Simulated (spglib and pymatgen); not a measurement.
# Sr2NiTeO6 in I4/m

Space group I4/m (No. 87); a = b = 5.614 Å, c = 8.143 Å, α = β = γ = 90.00°

| atom | site | symmetry | x | y | z |
|---|---|---|---|---|---|
| Sr | 4d | -4.. | 0.0000 | 0.5000 | 0.2500 |
| Ni | 2a | 4/m.. | 0.0000 | 0.0000 | 0.0000 |
| Te | 2b | 4/m.. | 0.0000 | 0.0000 | 0.5000 |
| O | 4e | 4.. | 0.0000 | 0.0000 | 0.2597 |
| O | 8h | m.. | 0.2128 | 0.3042 | 0.0000 |

All Ni atoms are moved by 0.15 Å along [001], the rest is kept.

What space group results, and how do the sites split?

Tetragonal, point group 4 (order 4, from 8), Pearson symbol tI20. Sites in one of the equivalent settings:

Space group I4 (No. 79); a = 5.614 Å, b = 5.614 Å, c = 8.143 Å, α = 90.00°, β = 90.00°, γ = 90.00°

| atom | site | symmetry | x | y | z |
|---|---|---|---|---|---|
| Sr | 4b | 2.. | 0.0000 | 0.5000 | 0.2500 |
| Ni | 2a | 4.. | 0.0000 | 0.0000 | 0.0184 |
| Te | 2a | 4.. | 0.0000 | 0.0000 | 0.5000 |
| O | 2a | 4.. | 0.0000 | 0.0000 | 0.7403 |
| O | 2a | 4.. | 0.0000 | 0.0000 | 0.2597 |
| O | 8c | 1 | 0.2128 | 0.3042 | 0.0000 |

Structure: Materials Project mp-1205327, relaxed with DFT. Analysis: spglib and pymatgen, 0.01 Å.
